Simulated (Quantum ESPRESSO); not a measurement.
# Quadrupole interaction in K$_{2}$RbScBr$_{6}$

```
K2RbScBr6
1.0
    0.00000     5.88936     5.88936
    5.88936     0.00000     5.88936
    5.88936     5.88936     0.00000
K Rb Sc Br
2 1 1 6
Direct
  0.75000   0.75000   0.75000
  0.25000   0.25000   0.25000
  0.50000   0.50000   0.50000
  0.00000   0.00000   0.00000
  0.77461   0.22539   0.22539
  0.22539   0.77461   0.77461
  0.22539   0.77461   0.22539
  0.77461   0.22539   0.77461
  0.22539   0.22539   0.77461
  0.77461   0.77461   0.22539
```
Geometry: a computed entry of the Materials Project; it was not checked against measured cells. It is K2RbScBr6 in Fm-3m; whether this form has been observed was not checked. Stability against distortions was not tested. The run has no spin polarisation.

Principal values are ordered |Vxx| ≤ |Vyy| ≤ |Vzz|, η = (Vxx − Vyy)/Vzz, and C_Q = eQVzz/h is given by its size. Cores are frozen. Against all-electron runs on small test molecules, this scheme's |Vzz| missed by −5 % on Br.

Quadrupole moments taken as inputs (sizes, barn, from the tables of PySCF and pymatgen): ³⁹K 0.0585, ⁸⁵Rb 0.276, ⁴⁵Sc 0.22, ⁷⁹Br 0.313.

**Question.** What do the calculations give at each independent site (field gradients by PBE PAW (JTH datasets; density from pw.x of a modified build of Quantum ESPRESSO, gradients reconstructed from it by a script), 20 Ha, k-mesh 4×4×4 through Γ)?

**Answer.** 
```json
[
 {"site": "K (atoms 1, 2)", "site symmetry": "-43m", "Vzz (a.u.)": "0", "η_Q": "–", "∣C_Q∣ (MHz)": "0 (³⁹K)"},
 {"site": "Rb (atom 3)", "site symmetry": "m-3m", "Vzz (a.u.)": "0", "η_Q": "–", "∣C_Q∣ (MHz)": "0 (⁸⁵Rb)"},
 {"site": "Sc (atom 4)", "site symmetry": "m-3m", "Vzz (a.u.)": "0", "η_Q": "–", "∣C_Q∣ (MHz)": "0 (⁴⁵Sc)"},
 {"site": "Br (atoms 5, 6, 7, 8, 9, 10)", "site symmetry": "4mm", "Vzz (a.u.)": "1.085", "η_Q": "0.00", "∣C_Q∣ (MHz)": "79.8 (⁷⁹Br)"}
]
```
